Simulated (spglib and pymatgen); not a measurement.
Space group P6₃ (No. 173); a = b = 10.195 Å, c = 5.949 Å, α = β = 90.00°, γ = 120.00°

| atom | site | symmetry | x | y | z |
|---|---|---|---|---|---|
| La | 6c | 1 | 0.1370 | 0.3885 | 0.2472 |
| Be | 2b | 3.. | 0.6667 | 0.3333 | 0.1607 |
| V | 2a | 3.. | 0.0000 | 0.0000 | 0.0169 |
| S | 6c | 1 | 0.2174 | 0.1413 | 0.2679 |
| S | 6c | 1 | 0.5180 | 0.1130 | 0.0313 |
| S | 2b | 3.. | 0.3333 | 0.6667 | 0.0139 |

The cell is strained by +2 % along [001]; perpendicular directions and fractional coordinates are kept.

Give the symmetry of the changed crystal and its independent sites.

Hexagonal, point group 6 (order 6, from 6), Pearson symbol hP24. (No energy is implied.) Sites in one of the equivalent settings:

Space group P6₃ (No. 173); a = 10.195 Å, b = 10.195 Å, c = 6.068 Å, α = 90.00°, β = 90.00°, γ = 120.00°

```json
[
 {"atom": "La", "site": "6c", "symmetry": "1", "x": "0.1370", "y": "0.3885", "z": "0.2472"},
 {"atom": "Be", "site": "2b", "symmetry": "3..", "x": "0.6667", "y": "0.3333", "z": "0.1607"},
 {"atom": "V", "site": "2a", "symmetry": "3..", "x": "0.0000", "y": "0.0000", "z": "0.0169"},
 {"atom": "S", "site": "6c", "symmetry": "1", "x": "0.2174", "y": "0.1413", "z": "0.2679"},
 {"atom": "S", "site": "6c", "symmetry": "1", "x": "0.5180", "y": "0.1130", "z": "0.0313"},
 {"atom": "S", "site": "2b", "symmetry": "3..", "x": "0.3333", "y": "0.6667", "z": "0.0139"}
]
```

Structure: Materials Project mp-1191498, relaxed with DFT. By spglib and pymatgen, symprec 0.01 Å.
